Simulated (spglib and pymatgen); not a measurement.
Space group I4₁md (No. 109); a = b = 4.232 Å, c = 14.946 Å, α = β = γ = 90.00°

| atom | site | symmetry | x | y | z |
|---|---|---|---|---|---|
| Eu | 4a | 2mm. | 0.0000 | 0.0000 | 0.2495 |
| As | 4a | 2mm. | 0.0000 | 0.0000 | 0.8315 |
| Pt | 4a | 2mm. | 0.0000 | 0.0000 | 0.6660 |

Task: What layers does a cut along (100) meet, and what is the surface unit cell?

Result: Surface mesh 4.232 Å × 14.946 Å, angle 90.0°, area 63.25 Å². The stacking repeats (up to a lateral shift) every 2.116 Å. Layers (atoms within 0.1 Å grouped), per mesh:

```tsv
layer	height (Å)	atoms	gap to next (Å)
1	0.00	As2 Eu2 Pt2	2.12
```

Structure: Materials Project mp-20732, relaxed with DFT. (spglib and pymatgen; tolerance 0.01 Å.)
